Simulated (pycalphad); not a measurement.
All values are pycalphad results on the COST 507 light-alloy database (1999) (1 atm), not direct measurements. No gas phase is included, though pure Zn would boil below 1450 K. The database dates from 1999; later assessments differ in places, in temperatures and in the compounds included. Kinetics are ignored, which matters at the lower temperatures.

Molar enthalpy of Cu-53.51Zn (wt.%) in equilibrium (SER reference):

| T (K) | H (kJ/mol) | phases |
|---|---|---|
| 1450 | 33.37 | LIQUID |
| 1400 | 31.80 | LIQUID |
| 1350 | 30.23 | LIQUID |
| 1300 | 28.67 | LIQUID |
| 1250 | 27.12 | LIQUID |
| 1200 | 25.58 | LIQUID |
| 1175 | 24.81 | LIQUID |
| 1150 | 24.05 | LIQUID |
| 1100 | 13.11 | BCC_A2 |
| 1075 | 12.36 | BCC_A2 |
| 1050 | 11.60 | BCC_A2 |
| 1000 | 10.10 | BCC_A2 |
| 950 | 8.50 | BCC_A2 + CUZN_GAMMA |
| 900 | 6.85 | BCC_A2 + CUZN_GAMMA |
| 850 | 5.25 | BCC_A2 + CUZN_GAMMA |
| 800 | 3.68 | BCC_A2 + CUZN_GAMMA |
| 750 | 2.15 | CUZN_GAMMA + BCC_A2 |
| 700 | 0.45 | CUZN_GAMMA + BCC_B2 |
| 650 | -1.24 | CUZN_GAMMA + BCC_B2 |
| 600 | -2.94 | BCC_B2 + CUZN_GAMMA |
| 550 | -4.64 | BCC_B2 + CUZN_GAMMA |
| 500 | -6.33 | BCC_B2 + CUZN_GAMMA |
| 450 | -7.95 | BCC_B2 + CUZN_GAMMA |
| 400 | -9.47 | BCC_B2 + CUZN_GAMMA |
| 350 | -10.90 | BCC_B2 + CUZN_GAMMA |

Cooling from 1150 K to 1100 K, across the freezing range, releases 10.9 kJ/mol, or 169 J/g. The slope is 31 J/(mol K) in the liquid and 30 J/(mol K) just below the solidus, where it includes any heat of precipitation. Liquidus 1131 K, solidus 1121 K. Changes were sought between steps of 25 K, so a narrower field can be missed.

Database names, with the compositions (at.%) that they take in these runs: CUZN_GAMMA: Zn 56-61 Cu 39-44. BCC_A2 is bcc; BCC_B2 is ordered bcc (B2).
